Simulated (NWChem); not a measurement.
Molecule: C2H5NOSi; SMILES C1=NCO[SiH2]1

```xyz
10

C      1.2984    -0.3084     0.0000
N      0.6181    -1.3950     0.0000
C     -0.8196    -1.1835     0.0000
O     -1.1966     0.1958     0.0000
Si     0.1442     1.1964     0.0000
H      2.3869    -0.3847     0.0000
H     -1.2376    -1.6700     0.8901
H     -1.2376    -1.6700    -0.8901
H      0.2217     2.0624    -1.2070
H      0.2217     2.0624     1.2070
```
Atoms are numbered in this order, from 1.

Program: NWChem. Medium grid unless said otherwise, to which SCAN and Minnesota functionals are sensitive. The geometry was optimised at B3LYP/6-31G* (spherical d). Total energies of different functionals are on different scales.

| level | energy (Ha) | highest occupied level (eV) | orbital gap (eV) | dipole (D) |
|---|---|---|---|---|
| PBE/def2-SVP | -498.0444 | -6.04 | 4.13 | 0.67 |
| B3LYP/def2-SVP | -498.4601 | -7.24 | 6.20 | 0.87 |
| Hartree-Fock/def2-SVP | -496.6437 | -11.19 | 14.45 | 1.33 |
| r2SCAN/def2-SVP | -498.2981 | -6.38 | 4.58 | 0.76 |
| PBE0/def2-SVP | -498.0822 | -7.53 | 6.67 | 0.89 |
| LDA (Slater exchange, VWN5)/def2-SVP | -495.5827 | ___ | ___ | 0.66 |

Problem. Some entries are withheld; supply them.

Solution. 
- LDA (Slater exchange, VWN5)/def2-SVP, highest occupied level (eV): -6.14
- LDA (Slater exchange, VWN5)/def2-SVP, orbital gap (eV): 4.03
